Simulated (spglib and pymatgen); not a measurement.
Space group I4/mmm (No. 139); a = 3.5769 Å, b = 3.5769 Å, c = 13.2485 Å, α = 90.00°, β = 90.00°, γ = 90.00°

```tsv
atom	site	symmetry	x	y	z
Er	4e	4mm	0.0000	0.0000	0.3394
Mg	2a	4/mmm	0.0000	0.0000	0.0000
```

Problem. Describe the stacking of atomic layers parallel to (101) and the surface mesh of an ideal cut.

Solution. Surface mesh 3.577 Å × 7.091 Å, angle 104.6°, area 24.54 Å². The stacking repeats (up to a lateral shift) every 3.453 Å. Layers (atoms within 0.1 Å grouped), per mesh:

```csv
layer,height (Å),atoms,gap to next (Å)
1,0.00,Mg,1.17
2,1.17,Er,1.11
3,2.28,Er,1.17
```

Structure: Materials Project mp-13497, relaxed with DFT. Analysis: spglib and pymatgen, 0.01 Å.
